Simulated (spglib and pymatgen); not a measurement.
Simulated powder pattern, Cu Kα, λ = 1.54184 Å (kinematic, ideal powder, no thermal factors, no anomalous dispersion; the 14 strongest lines at most, above 1 %, up to 2θ = 90°):

| 2θ (°) | I/Imax (%) |
|---|---|
| 19.40 | 34 |
| 20.25 | 19 |
| 29.19 | 31 |
| 30.58 | 37 |
| 31.87 | 95 |
| 32.55 | 100 |
| 38.36 | 32 |
| 40.18 | 11 |
| 42.33 | 27 |
| 48.27 | 14 |
| 53.11 | 15 |
| 58.43 | 18 |
| 66.11 | 10 |
| 71.24 | 9.8 |

Question: Which structure gives this pattern?
A) CaSb2, P2₁/m (No. 11), a = 4.6967 Å, b = 4.2708 Å, c = 9.0010 Å, α = γ = 90.00°, β = 103.03°
B) Ca5Ir, Pnma (No. 62), a = 7.6603 Å, b = 15.7629 Å, c = 6.7858 Å, α = β = γ = 90.00°
C) CaCu, P2₁/m (No. 11), a = 5.7872 Å, b = 4.1883 Å, c = 19.5581 Å, α = γ = 90.00°, β = 94.56°
D) Sb2S3, Pmn2₁ (No. 31), a = 3.8774 Å, b = 12.2011 Å, c = 11.2143 Å, α = β = γ = 90.00°

Answer: A, CaSb2, P2₁/m (No. 11), a = 4.6967 Å, b = 4.2708 Å, c = 9.0010 Å, α = γ = 90.00°, β = 103.03°

Other candidates: Sb2S3, DFT-relaxed, Materials Project mp-1189633; CaCu, DFT-relaxed, Materials Project mp-30471; Ca5Ir, DFT-relaxed, Materials Project mp-570356.

Coordinates from mp-7493 of the Materials Project (computed, not measured). Analysis: spglib and pymatgen, 0.01 Å.
